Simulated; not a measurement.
## Ba2HN (R-3m): least direct gap against volume

The cell of Ba2HN (R-3m) is scaled evenly and the response computed anew at each volume, on one mesh. The atoms keep their fractional positions.

Cell: a, b, c = 7.216, 7.216, 7.216 Å (primitive vectors), 4 atoms.

Method: PBEsol, independent particles, k-mesh 8×8×8 with interpolation inside its cells, Gaussian parameter 0.1 eV.

Launch of the response step: `dft run input.yaml --threads 4 --pin off --max-ram 8192MiB --backend cpu --events-out ev --progress --plain --runs-dir out`. The series took 16.5 min in all, on 4 threads of Intel(R) Xeon(R) Processor @ 2.50GHz (Skylake/Cascade Lake) (shared host).

```
V/V₀  V (Å³, primitive cell)  least direct gap (eV)
0.94                   90.13                 1.2640
0.96                   92.05                 1.2854
0.98                   93.97                 1.3028
1.00                   95.89                 1.3163
1.02                   97.81                 1.3262
1.04                   99.72                      ?
1.06                  101.64                 1.3392
```

For small changes the quantity should be close to linear in ln V.

Working, on the rows shown:

| x = ln(V/V₀) | y = least direct gap |
| --- | --- |
| -0.0618754 | 1.264 |
| -0.040822 | 1.2854 |
| -0.0202027 | 1.3028 |
| 0 | 1.3163 |
| 0.0198026 | 1.3262 |
| 0.0582689 | 1.3392 |

Means: x̄ = -0.0074714, ȳ = 1.3056. Σ(x − x̄)(y − ȳ) = 0.005823, Σ(x − x̄)² = 0.009356. Slope = 0.005823 / 0.009356 = 0.6224; intercept = ȳ − slope · x̄ = 1.3103. The line misses the rows shown by up to 0.0078 eV, in a bent pattern, so a parabola y = c₀ + c₁x + c₂x² is fitted. The sums Σx = -0.04482857, Σx² = 0.0096905599, Σx³ = -0.00010756307, Σx⁴ = 2.9283113e-05, Σy = 7.8339, Σxy = -0.052707223 and Σx²y = 0.012580081 in the three normal equations give c₀ = 1.3162, c₁ = 0.6084, c₂ = -3.742; the parabola misses the rows by at most 0.00062 eV.

**Question.** Predict the last column of the withheld row from the fit.

**Answer.** At x = 0.039221 the parabola gives y = 1.3343 eV. The run gave 1.3331 eV, so the interpolation is off by 0.0012 eV, 1.7 % of the range in the table.

Between the rows on either side of x = 0 the slope is (1.3262 − 1.3028) / (0.019803 − (-0.020203)) = 0.5849. That is a volume deformation potential of 0.6 eV: the least direct gap on this mesh narrows by 6 meV for each per cent of compression. PBEsol gaps are as a rule too small. Spin-orbit coupling is left out.

[Logs are printed without paths, hosts, clocks, repeated set-up lines and the standing remarks that a program may print on its own settings, such as how far it seeks lower states.]
